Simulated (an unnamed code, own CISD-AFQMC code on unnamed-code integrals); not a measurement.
H3BN, SMILES `[BH-]N` (excited triplet) (charge -1, multiplicity 3). This triplet is an excited state, 1.18 eV above the relaxed singlet at the level frozen-core CCSD(T)/aug-cc-pVTZ // PBE0-D3(BJ)/def2-TZVPD (unnamed code).

Cartesian coordinates (Å):
```xyz
5

B      0.8683    -0.0179     0.4378
N     -0.5888     0.0060     0.2324
H      1.7803    -0.0220    -0.3674
H     -1.0421    -0.8125    -0.1610
H     -1.0177     0.8463    -0.1418
```
Charge -1, spin multiplicity 3.

Frozen-core energies in aug-cc-pVDZ from the unnamed code at a geometry from PBE0-D3(BJ)/def2-TZVPD; the HF reference has <S^2> = 2.01 and the T1 diagnostic is 0.024.

```
level  energy (Ha)
-----  -----------
HF       -80.79346
MP2      -81.06243
CCSD     -81.08660
```

**Question.** Estimate the energies of CCSD(T), CCSDT, phaseless AFQMC, CISD trial (own CISD-AFQMC code on the unnamed code integrals; ±0.29 mHa) and CCSDT(Q), and give each level's difference from CCSDT(Q).

**Answer.** 
```tsv
level	energy (Ha)	difference from CCSDT(Q) (mHa)
MP2	-81.06243	35.76
CCSD	-81.08660	11.59
CCSD(T)	-81.09655	1.63
CCSDT	-81.09751	0.68
phaseless AFQMC, CISD trial (own CISD-AFQMC code on the unnamed code integrals; ±0.29 mHa)	-81.09782	0.37
CCSDT(Q)	-81.09819	0.00
```
